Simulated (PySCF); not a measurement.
Gas-phase reaction: (CH3)2S + CS2 = C3H6 (propylene) + 3 S

Energies from PySCF, thermal terms from the rigid-rotor harmonic-oscillator model, ideal gas at 1 bar. † marks an energy on the PBE0/def2-TZVP geometry and frequencies; other levels use their own. MP2 and CCSD(T) freeze the core. Open shells (unrestricted): S (multiplicity 3, electronic degeneracy 9); the rest are closed-shell singlets. Spin-orbit splitting is ignored; it lowers the true energy and changes the entropy of S. MP2 isn't extrapolated to the basis-set limit; its ΔH°(298 K) is 702.3 kJ in def2-SVP and 803.2 kJ in def2-TZVPP. CCSD(T) isn't extrapolated to the basis-set limit; its ΔH°(298 K) is 649.6 kJ in def2-SVP and 731.3 kJ in def2-TZVPP. The harmonic model lacks anharmonicity and excited electronic states, which grow with temperature; levels with a mode under 35 cm⁻¹ are left out. Internal rotation in (CH3)2S, C3H6 (propylene) is treated as a harmonic vibration of one conformer, which makes the entropy rough. Warning, large T1 diagnostic: CS2 (CCSD(T)/def2-SVP†).

| level | ΔE electronic, kJ | ΔH°(298 K), kJ | ΔS°(298 K), J/K | ΔG°(1600 K), kJ |
|---|---|---|---|---|
| CCSD(T)/def2-SVP† | 652 | 650 | 255 | 236 |
| HF/def2-TZVP† | 345 | 343 | 255 | -70 |
| MP2/def2-SVP† | 704 | 702 | 255 | 289 |
| MP2/def2-TZVPP† | 805 | 803 | 255 | 390 |
| PBE/def2-SVP | 839 | 837 | 254 | 426 |
| PBE/def2-TZVP† | 858 | 856 | 255 | 442 |
| LDA/def2-TZVP† | 1019 | 1017 | 255 | 603 |
| ωB97M-V/def2-TZVP† | 799 | 797 | 255 | 383 |
| ωB97X-V/def2-TZVP† | 789 | 787 | 255 | 373 |
ΔH° is lowest at HF/def2-TZVP† and highest at LDA/def2-TZVP†. No reference value is set beside these.
